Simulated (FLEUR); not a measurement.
A self-consistent single point of TiN (Fm-3m, 2 atoms in the cell) with FLEUR.

Method: FLEUR with PBE, all-electron FLAPW (FLEUR), scalar-relativistic valence.

```
CELL_PARAMETERS angstrom
      0.00000     2.14141     2.14141
      2.14141     0.00000     2.14141
      2.14141     2.14141     0.00000
ATOMIC_POSITIONS crystal
  Ti 0.00000 0.00000 0.00000
  N  0.50000 0.50000 0.50000
```

Reference input (self-consistent single point, DFT, PBE, all-electron FLAPW (FLEUR), scalar-relativistic valence): Kmax = 4.4 1/bohr; GmaxXC = 13.2 1/bohr; xcFunctional = pbe; jspins = 1; l_soc = F; mode = hist; fermiSmearingEnergy = 0.00183747 Htr; mesh (inpgen div1-3) = 17 17 17; inpgen gamma flag = false; Gmax = 13.2 1/bohr; numbands = 0; maxIterBroyd = 15. This run's input differs from it in these lines:

```diff
@@ -14,3 +14,3 @@
 &comp jspins=1 /
-&kpt div1=17 div2=17 div3=17 /
+&kpt div1=3 div2=3 div3=3 /
 &end /
```

Output, abridged:

```
      Welcome to FLEUR        (www.flapw.de)
      MaX-Release 8.1          (www.max-centre.eu)

 ========== k-point set info ==========
 Selected k-point list: default-1
 k-point list type: mesh
 3 x 3 x 3
 Number of k points: 4

 ------------Calculation Setup---------------------------
           1           2           4
 Number of basis functions:          206
 Instability in determination of fermi-level,
 doubled temperature broading to continue
 Instability in determination of fermi-level,
 doubled temperature broading to continue
 Instability in determination of fermi-level,
 doubled temperature broading to continue
 Instability in determination of fermi-level,
 doubled temperature broading to continue
 Instability in determination of fermi-level,
 doubled temperature broading to continue
 Instability in determination of fermi-level,
 doubled temperature broading to continue
 Instability in determination of fermi-level,
 doubled temperature broading to continue
 Instability in determination of fermi-level,
 doubled temperature broading to continue
 Instability in determination of fermi-level,
 doubled temperature broading to continue
 Instability in determination of fermi-level,
 doubled temperature broading to continue
 Instability in determination of fermi-level,
 doubled temperature broading to continue
 Instability in determination of fermi-level,
 doubled temperature broading to continue
 Instability in determination of fermi-level,
 doubled temperature broading to continue
 Instability in determination of fermi-level,
 doubled temperature broading to continue
 Instability in determination of fermi-level,
 doubled temperature broading to continue
 Instability in determination of fermi-level,
 doubled temperature broading to continue
 Instability in determination of fermi-level,
 doubled temperature broading to continue
 Instability in determination of fermi-level,
 doubled temperature broading to continue
 Instability in determination of fermi-level,
 doubled temperature broading to continue
 Instability in determination of fermi-level,
 doubled temperature broading to continue
 Instability in determination of fermi-level,
 doubled temperature broading to continue
**************FLEUR-Error*****************
Error message: Determination of fermi-level did not converge
Error occurred in subroutine: ef_newton
Hint: change temp. broad., set gauss = T, or use finer k mesh
Error from PE:0/1
 Last known location:
```

The program stopped with an error. 

The starting cell comes from a database of computed structures (which also holds hypothetical and non-ambient phases and stackings), without a prior relaxation at this level. Its lattice was rescaled by a random factor within 2.5 % of one. Values depend on the basis (sphere radii, cutoffs, local orbitals), which need not be converged.
